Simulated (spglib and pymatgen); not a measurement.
# Cs2RbSmCl6 in Fm-3m

Space group Fm-3m (No. 225); a = b = c = 11.692 Å, α = β = γ = 90.00°

```
atom  site  symmetry       x       y       z
----  ----  --------  ------  ------  ------
Cs      8c      -43m  0.2500  0.2500  0.2500
Rb      4b      m-3m  0.5000  0.5000  0.5000
Sm      4a      m-3m  0.0000  0.0000  0.0000
Cl     24e      4m.m  0.0000  0.0000  0.2310
```

Task: How many optical modes are there at Γ, of which symmetry, and which show in IR and Raman spectra?

Result: Point group m-3m, 10 atoms in the primitive cell, 30 modes. Γ = A1g + Eg + T1g + 2T2g + 5T1u + T2u. Acoustic: T1u. IR active: 4T1u. Raman active: A1g + Eg + 2T2g. Silent: T1g + T2u. (Labels as in phonopy's character tables, standard setting.)

Coordinates from mp-1112118 of the Materials Project (computed, not measured). By spglib and pymatgen, symprec 0.01 Å.
